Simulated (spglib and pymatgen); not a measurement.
Simulated powder pattern, Co Kα, λ = 1.79026 Å (kinematic, ideal powder, no thermal factors, no anomalous dispersion; the 14 strongest lines at most, above 1 %, up to 2θ = 90°):

```
2θ (°)  I/Imax (%)
------  ----------
28.17           12
29.51           11
30.07           16
30.74           18
31.92           35
36.64           28
37.22           67
38.27          100
42.57           12
46.66           64
48.77           49
51.67           12
51.75           14
87.38           12
```

**Question.** To which candidate does the pattern belong?
(A) Ca3Al2Ge3, Pnma (No. 62), a = 11.3921 Å, b = 4.3363 Å, c = 14.7804 Å, α = β = γ = 90.00°
(B) Al4Ge2W3, C2 (No. 5), a = 4.8230 Å, b = 8.3594 Å, c = 6.6911 Å, α = γ = 90.00°, β = 90.20°
(C) Nd2Al3Ge, Pmm2 (No. 25), a = 4.2871 Å, b = 4.3200 Å, c = 7.5008 Å, α = β = γ = 90.00°
(D) Ca2GeN2, P4₂/mbc (No. 135), a = b = 11.1796 Å, c = 5.0296 Å, α = β = γ = 90.00°

**Answer.** A, Ca3Al2Ge3, Pnma (No. 62), a = 11.3921 Å, b = 4.3363 Å, c = 14.7804 Å, α = β = γ = 90.00°

Other candidates: Al4Ge2W3, DFT-relaxed, Materials Project mp-1228701; Ca2GeN2, DFT-relaxed, Materials Project mp-29809; Nd2Al3Ge, DFT-relaxed, Materials Project mp-1220330.

The structure is the DFT-relaxed one (GGA, GGA+U or r2SCAN) of Materials Project entry mp-27997. Analysis: spglib and pymatgen, 0.01 Å.
